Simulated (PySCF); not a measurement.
Gas-phase reaction: WO2Cl2 + 2 F → WO2F2 + 2 Cl

Energies from PySCF (xtb for GFN2), thermal terms from the rigid-rotor harmonic-oscillator model, ideal gas at 1 bar. † marks an energy on the PBE0/def2-TZVP geometry and frequencies; other levels use their own. MP2 freezes the core. Open shells (unrestricted): F (multiplicity 2), Cl (multiplicity 2); the rest are closed-shell singlets. GFN2 has no spin-polarisation term. Spin-orbit splitting is ignored; it lowers the true energy and changes the entropy of F, Cl. W: scalar-relativistic def2 core potential, no spin-orbit coupling. WO2F2: computed as isolated molecules; such fragments, hydroxides, amides, oligomers or adducts are transient or little studied in the gas. MP2 isn't extrapolated to the basis-set limit. Warning, point group unlike the PBE0 one: WO2F2 (GFN2-xTB).

```csv
level,"ΔH°(298 K), kJ"
GFN2-xTB,(withheld)
MP2/def2-SVP†,(withheld)
PBE/def2-SVP,-312
PBE0/def2-SVP†,-266
PBE0/def2-TZVP,(withheld)
LDA/def2-TZVP†,-333
```

What belongs in the gaps?


- GFN2-xTB, ΔH°(298 K), kJ: -264
- MP2/def2-SVP†, ΔH°(298 K), kJ: -277
- PBE0/def2-TZVP, ΔH°(298 K), kJ: -249
